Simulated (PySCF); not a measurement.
Gas-phase reaction: COOH → CO + OH

Energies from PySCF, thermal terms from the rigid-rotor harmonic-oscillator model, ideal gas at 1 bar. Table values come from the NASA 1993 polynomials. After a fit of one offset per element over all species, the range-separated, M06-2X, PBE0/def2-QZVP and CCSD(T)/def2-TZVPP enthalpies, where run, lie to one side of the table for COOH (+33 kJ/mol): a fault of the table's entry, another state or a shared error of the levels is possible; this was not checked at source. † marks an energy on the PBE0/def2-TZVP geometry and frequencies; other levels use their own. CCSD(T) freezes the core. Open shells (unrestricted): COOH (multiplicity 2), OH (multiplicity 2); the rest are closed-shell singlets. Spin-orbit splitting is ignored; it lowers the true energy and changes the entropy of OH. CCSD(T) isn't extrapolated to the basis-set limit. The table's entry may be an old estimate for COOH, OH (not checked at source).

PBE/def2-SVP gives ΔH°(298 K) = 194.3 kJ.

What does CCSD(T)/def2-SVP† give, and where does the table lie?

CCSD(T)/def2-SVP†: 94.3 kJ. Table: 141.8 kJ.
